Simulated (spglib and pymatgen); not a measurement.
```cif
data_Cu4Na6O12Sb2
_chemical_formula_sum 'Na6 Cu4 Sb2 O12'
_space_group_name_H-M_alt 'C2/m'
_space_group_IT_number 12
_space_group_name_Hall '-C 2y'
_cell_length_a 5.87903
_cell_length_b 8.94413
_cell_length_c 5.95540
_cell_angle_alpha 90.000
_cell_angle_beta 114.881
_cell_angle_gamma 90.000
loop_
_space_group_symop_operation_xyz
  'x, y, z'
  '-x, -y, -z'
  '-x, y, -z'
  'x, -y, z'
  'x+1/2, y+1/2, z'
  '-x+1/2, -y+1/2, -z'
  '-x+1/2, y+1/2, -z'
  'x+1/2, -y+1/2, z'
loop_
_atom_site_label
_atom_site_type_symbol
_atom_site_symmetry_multiplicity
_atom_site_Wyckoff_symbol
_atom_site_fract_x
_atom_site_fract_y
_atom_site_fract_z
_atom_site_occupancy
Na1 Na 4 h 0.50000 0.32741 0.50000 1
Na2 Na 2 d 0.00000 0.50000 0.50000 1
Cu1 Cu 4 g 0.00000 0.33338 0.00000 1
Sb1 Sb 2 a 0.00000 0.00000 0.00000 1
O1 O 8 j 0.19661 0.16425 0.22646 1
O2 O 4 i 0.24586 0.50000 0.16822 1
```

**Question.** List the strongest reflections for Cu Kα1 radiation (λ = 1.54056 Å).

**Answer.** Simulated powder pattern, Cu Kα1, λ = 1.54056 Å (kinematic, ideal powder, no thermal factors, no anomalous dispersion; the 30 strongest lines at most, above 1 %, up to 2θ = 90°):

| 2θ (°) | I/Imax (%) | hkl |
|---|---|---|
| 16.39 | 100 | (001) |
| 19.36 | 11 | (110) |
| 20.37 | 8.8 | (-1 1 1) |
| 25.84 | 6.6 | (021) |
| 30.48 | 20 | (-2 0 1) |
| 33.14 | 24 | (002) |
| 33.58 | 23 | (200) |
| 34.43 | 19 | (130) |
| 35.04 | 38 | (-1 3 1) |
| 35.99 | 53 | (-2 0 2) |
| 41.46 | 71 | (131) |
| 42.99 | 9.8 | (-1 3 2) |
| 47.53 | 5.7 | (-2 0 3) |
| 53.64 | 11 | (132) |
| 55.75 | 25 | (-1 3 3) |
| 56.33 | 25 | (-3 3 1) |
| 57.57 | 4.6 | (-3 3 2) |
| 57.87 | 10 | (202) |
| 60.59 | 7.2 | (330) |
| 62.23 | 9.8 | (060) |
| 62.62 | 4.8 | (-2 0 4) |
| 64.09 | 8.5 | (-3 3 3) |
| 64.83 | 4.6 | (061) |
| 69.21 | 7.1 | (133) |
| 69.54 | 5.3 | (004) |
| 69.73 | 6.7 | (331) |
| 70.58 | 5.2 | (400) |
| 72.34 | 5.2 | (062) |
| 72.60 | 5.0 | (260) |
| 74.03 | 10 | (-2 6 2) |

Structure: Materials Project mp-12860, relaxed with DFT. (spglib and pymatgen; tolerance 0.01 Å.)
